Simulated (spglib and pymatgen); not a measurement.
**LiHS in Pmc2₁**

```cif
data_H4Li4S4
_chemical_formula_sum 'Li4 H4 S4'
_space_group_name_H-M_alt 'Pmc21'
_space_group_IT_number 26
_space_group_name_Hall 'P 2c -2'
_cell_length_a 6.10113
_cell_length_b 3.92342
_cell_length_c 7.83277
_cell_angle_alpha 90.000
_cell_angle_beta 90.000
_cell_angle_gamma 90.000
loop_
_space_group_symop_operation_xyz
  'x, y, z'
  '-x, -y, z+1/2'
  '-x, y, z'
  'x, -y, z+1/2'
loop_
_atom_site_label
_atom_site_type_symbol
_atom_site_symmetry_multiplicity
_atom_site_Wyckoff_symbol
_atom_site_fract_x
_atom_site_fract_y
_atom_site_fract_z
_atom_site_occupancy
Li1 Li 4 c 0.24984 0.49683 0.24852 1
H1 H 2 a 0.00000 0.01052 0.93413 1
H2 H 2 b 0.50000 0.12497 0.99904 1
S1 S 2 a 0.00000 0.00315 0.76280 1
S2 S 2 b 0.50000 0.53297 0.49959 1
```

### Question
Describe the stacking of atomic layers parallel to (100) and the surface mesh of an ideal cut.

### Answer
Surface mesh 3.923 Å × 7.833 Å, angle 90.0°, area 30.73 Å². The stacking repeats (up to a lateral shift) every 6.101 Å. Layers (atoms within 0.1 Å grouped), per mesh:

```json
[
 {"layer": "1", "height (Å)": "0.00", "atoms": "H2 S2", "gap to next (Å)": "1.53"},
 {"layer": "2", "height (Å)": "1.53", "atoms": "Li2", "gap to next (Å)": "1.52"},
 {"layer": "3", "height (Å)": "3.05", "atoms": "H2 S2", "gap to next (Å)": "1.52"},
 {"layer": "4", "height (Å)": "4.57", "atoms": "Li2", "gap to next (Å)": "1.53"}
]
```

Coordinates from mp-644419 of the Materials Project (computed, not measured). By spglib and pymatgen, symprec 0.01 Å.
